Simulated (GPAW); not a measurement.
# Polarising 1T-CdClBr monolayer with a field along the normal

The dipole of the cell at several fields, atoms fixed. What does the strongest field give, and what length does the slope stand for?

**Method.** GPAW 26.7.0, plane waves (400 eV), PAW setups, PBE, 9×9 mesh, a dipole layer in the vacuum; geometry relaxed without an applied field with GPAW. The cell's area is 13.72 Å², and e/ε0 = 180.95 V Å.

What came out, but for one run:

| field (V/Å) | dipole (e Å) |
| --- | --- |
| −0.2 | −0.0783 |
| −0.1 | −0.0460 |
| −0.05 | −0.0298 |
| 0.05 | 0.0025 |
| 0.1 | 0.0187 |
| 0.2 | 0.0510 |
| 0.3 | ? |

**Question.** What is the dipole at 0.3 V/Å?

Worked answer. A line through the 6 points has the slope α = 0.323 e Å per V/Å and the intercept p₀ = −0.0136 e Å (r.m.s. residual 1.5e−05). At 0.3 V/Å it gives p = −0.0136 + 0.323 × 0.3 = 0.0833 e Å; the run gives 0.0834 e Å, so the response stays linear to 0.0 % of the induced part. Dividing by ε0 and the area: α/(ε0 A) = 0.323 × 180.95 / 13.72 = 4.26 Å, against 3.00 Å between the outer nuclei. For a gapped layer this length is t(1 − 1/ε), so it fixes ε only once a thickness t is chosen.

**Limits.** This is the electronic response alone; ions that move would add to it in polar layers. No run was spin-polarised, so magnetic states weren't tested. Layers with unlike faces were relaxed with their cell in a fully periodic cell without the dipole layer, so their atoms felt a small spurious field.

Measured cost of this study's runs, whether or not they are used above (GPAW, PBE, CdBrCl, 3 atoms, k-mesh 9×9), all on 1 thread of Arm Neoverse N1, shared host:

| run | cutoff | runs | wall time |
| --- | --- | --- | --- |
| relaxation | 600 eV | 1 | 16 min |
| whole script | 400 eV | 8 | 30 to 83 s each |
